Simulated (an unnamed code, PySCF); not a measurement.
This triplet lies 0.19 eV below the relaxed singlet at the level frozen-core CCSD(T)/cc-pVTZ // B3LYP-D3(BJ)/def2-TZVP (unnamed code).

B3LYP has the VWN-RPA correlation part, as in Gaussian. 

Cartesian coordinates (Å):
```xyz
6

C      0.9644    -0.2594     0.3477
C     -0.4262     0.0384     0.0191
H      1.9089    -0.1377    -0.1628
H     -1.0935    -0.2493     0.8375
H     -0.7654    -0.5020    -0.8764
H     -0.5882     1.1101    -0.1652
```
Charge 0, spin multiplicity 3.

What highest occupied spin orbital, total energy and dipole moment does B3LYP-D3(BJ)/def2-TZVP (PySCF) give?


```yaml
highest_occupied_spin_orbital: -5.76 eV
total_energy: -2136.46 eV
dipole_moment: 0.94 D
```
